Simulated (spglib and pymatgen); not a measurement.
```cif
data_Co12Dy8Ge20
_chemical_formula_sum 'Dy8 Co12 Ge20'
_space_group_name_H-M_alt 'C2/c'
_space_group_IT_number 15
_space_group_name_Hall '-C 2yc'
_cell_length_a 10.96356
_cell_length_b 11.71621
_cell_length_c 5.71581
_cell_angle_alpha 90.000
_cell_angle_beta 119.536
_cell_angle_gamma 90.000
loop_
_atom_site_label
_atom_site_type_symbol
_atom_site_symmetry_multiplicity
_atom_site_Wyckoff_symbol
_atom_site_fract_x
_atom_site_fract_y
_atom_site_fract_z
_atom_site_occupancy
Dy1 Dy 8 f 0.26564 0.13775 0.26642 1
Co1 Co 4 e 0.00000 0.00447 0.25000 1
Co2 Co 8 f 0.09896 0.36036 0.12008 1
Ge1 Ge 4 e 0.00000 0.50894 0.25000 1
Ge2 Ge 4 e 0.00000 0.23072 0.75000 1
Ge3 Ge 8 f 0.16746 0.09376 0.67231 1
Ge4 Ge 4 e 0.00000 0.21738 0.25000 1
```

**Question.** Decompose the zone-centre vibrations into irreducible representations and say which are IR or Raman active.

**Answer.** Point group 2/m, 20 atoms in the primitive cell, 60 modes. Γ = 13Ag + 17Bg + 13Au + 17Bu. Acoustic: Au + 2Bu. IR active: 12Au + 15Bu. Raman active: 13Ag + 17Bg. Silent: none. (Labels as in phonopy's character tables, standard setting.)

Structure: Materials Project mp-865105, relaxed with DFT. Worked out with spglib and pymatgen to 0.01 Å.
